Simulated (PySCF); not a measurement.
Gas-phase reaction: SiF(OH)3 + 3 SiHCl3 → 3 SiCl3OH + SiH3F

Energies from PySCF, thermal terms from the rigid-rotor harmonic-oscillator model, ideal gas at 1 bar. † marks an energy on the PBE0/def2-TZVP geometry and frequencies; other levels use their own. MP2 freezes the core. 6-31G* has spherical d functions here. All species are closed-shell singlets. B3LYP is the form with VWN-RPA correlation. SiF(OH)3, SiCl3OH: computed as isolated molecules; such fragments, hydroxides, amides, oligomers or adducts are transient or little studied in the gas. MP2 isn't extrapolated to the basis-set limit. Warning, point group unlike the PBE0 one: SiF(OH)3 (B3LYP/6-31G*, PBE/def2-SVP).

```tsv
level	ΔH°(298 K), kJ
B3LYP/6-31G*	[?]
HF/6-31G*	[?]
MP2/def2-TZVPP†	27
PBE/def2-SVP	20
PBE/def2-TZVP†	32
```

Task: Complete the blanks.

Result: 
- B3LYP/6-31G*, ΔH°(298 K), kJ: 30
- HF/6-31G*, ΔH°(298 K), kJ: 40
